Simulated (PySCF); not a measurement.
Si(CCH)2(H)(OH), SMILES C#C[SiH](O)C#C, PBE0/def2-SVP optimised geometry.

```
10

Si    -0.04    -0.89     0.00
O     -0.50     0.70     0.00
C     -0.68    -1.77     1.48
C     -1.10    -2.34     2.47
C     -0.68    -1.77    -1.48
C     -1.10    -2.34    -2.47
H      1.44    -0.89     0.00
H     -1.44     0.89     0.00
H     -1.47    -2.85     3.34
H     -1.47    -2.85    -3.34
```

Density from PBE0/def2-TZVP in PySCF at that geometry.

Minimum of the electron density along straight lines between bonded atoms, close to the bond critical point (lines longer than 1.1 times the sum of covalent radii, or with two minima, are not listed):

```csv
bond,length / Å,ρ at the minimum / e bohr⁻³,∇²ρ there / e bohr⁻⁵,position (fraction from the first atom)
Si1–O2,1.657,0.137,0.78,0.41
Si1–C3,1.836,0.119,0.30,0.39
C3–C4,1.217,0.412,-1.23,0.47
Si1–C5,1.836,0.119,0.30,0.39
C5–C6,1.217,0.412,-1.23,0.47
Si1–H7,1.480,0.127,0.14,0.49
O2–H8,0.962,0.354,-2.42,0.81
C4–H9,1.076,0.284,-1.05,0.67
C6–H10,1.076,0.284,-1.05,0.67
```
